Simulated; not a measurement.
## What each level gives and costs: IrF₃ (P1, 8 atoms in the cell)

Cell: a = 5.3941 Å, b = 5.3941 Å, c = 5.3941 Å, α = 54.73°, β = 54.73°, γ = 54.73°.

Program: an electronic-structure code, default PAW files made with PBE; each row names its functional.

Base settings: basis.ecutwfc = 420 eV; kpoints.mp_grid.grid = 3 3 3; hamiltonian.xc = hse06; hamiltonian.pseudopotentials = {kind: paw} (the program's default PAW files); scf.occupations.method = fixed.

Differences are taken from HSE06, a reference of convenience: it is no measurement, and no ranking of the functionals follows.

Core times come from one kind of shared machine and are given to one figure; runs under 30 s give none.

The starting cell comes from a database of computed structures (which also holds hypothetical and non-ambient phases and stackings), without a prior relaxation at this level. Its atoms were displaced at random from the sites of space group no. 167. Spin-orbit coupling is off. In the base run, forces exceed 1 eV/Å.

```csv
level,gap on the mesh less reference (eV),largest difference in the force on any atom (eV/Å),core time / reference (rough)
PBEsol,-2.133,0.181,–
PBE0,0.802,0.013,0.9
HSE06,0.000,0.000,1
```

PBEsol ran in under 30 s, against roughly 200 s for HSE06.

Keys are those of the program.
